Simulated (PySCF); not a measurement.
ZrOBr, SMILES [O]=[Zr][Br] (connectivity only; charge and spin as stated), neutral, multiplicity 2. Atoms are numbered in the order given.

```xyz
3

Zr     0.3169     0.9625     0.0000
O     -1.1807     1.8096     0.0000
Br    -0.0923    -1.5136     0.0000
```
Charge 0, spin multiplicity 2.

Geometry optimised at PBE0-D3(BJ)/def2-TZVP. The multiplicity is an assumed one; other spin states were not compared. The def2 effective core potentials stand for the cores of Zr; spin–orbit coupling is left out.

Method: PySCF with TDA-PBE/def2-SVPD.

Vertical excitations. 

| state | energy (eV) | λ (nm) | f | main pairs |
|---|---|---|---|---|
| root 1 | 0.75 | 1648 | 0.007 | α HOMO→LUMO 99 % |
| root 2 | 1.08 | 1146 | 0.025 | α HOMO→LUMO+1 99 % |
| root 3 | 2.30 | 540 | 0.054 | α HOMO→LUMO+2 97 % |
| root 4 | 2.95 | 420 | 0.041 | α HOMO→LUMO+3 99 % |
| root 5 | 3.36 | 369 | 0.000 | α HOMO−1→LUMO 99 % |
| root 6 | 3.55 | 350 | 0.002 | α HOMO−1→LUMO+1 91 %, β HOMO→LUMO 7 % |
| root 7 | 3.68 | 337 | 0.004 | α HOMO−1→LUMO+1 6 %, β HOMO→LUMO 91 % |
| root 8 | 3.73 | 332 | 0.035 | α HOMO→LUMO+4 72 %, α HOMO−2→LUMO 25 % |
| root 9 | 3.78 | 328 | 0.013 | α HOMO−2→LUMO 56 %, α HOMO→LUMO+4 22 %, β HOMO−1→LUMO+1 16 % |
| root 10 | 3.90 | 318 | 0.000 | β HOMO→LUMO+1 96 % |
Unrestricted roots are not spin-pure.
